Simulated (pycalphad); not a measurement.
CALPHAD calculation (pycalphad, COST 507 light-alloy database (1999)), 1 atm. These are 1990s assessments: newer ones move some temperatures and phases. Phase fractions are per mole of atoms. Diffusion is slow at the low end, where real alloys seldom reach equilibrium.

Question: Give the equilibrium state of Cr-8.34Cu (at.%) at 1630 K.

Answer: bcc, fraction 0.910, with <0.01 Cu at.%; liquid, fraction 0.090, with 92.3 Cu at.%.

Question: Give the equilibrium state of Cr-8.34Cu (at.%) at 510 K.

Answer: 
```
T = 510.00 K, P = 101325 Pa, N = 1 mol of atoms
G = -13939 J/mol, H = 5317 J/mol, S = 37.76 J/(mol K)  (SER reference)
chemical potentials (J/mol): Cr -13528, Cu -18461
phase             fraction      x(Cr)      x(Cu)
BCC_A2              0.9166     1.0000      1e-14
FCC_A1              0.0834   4.65e-10     1.0000
```

FCC_A1 is fcc; BCC_A2 is bcc.
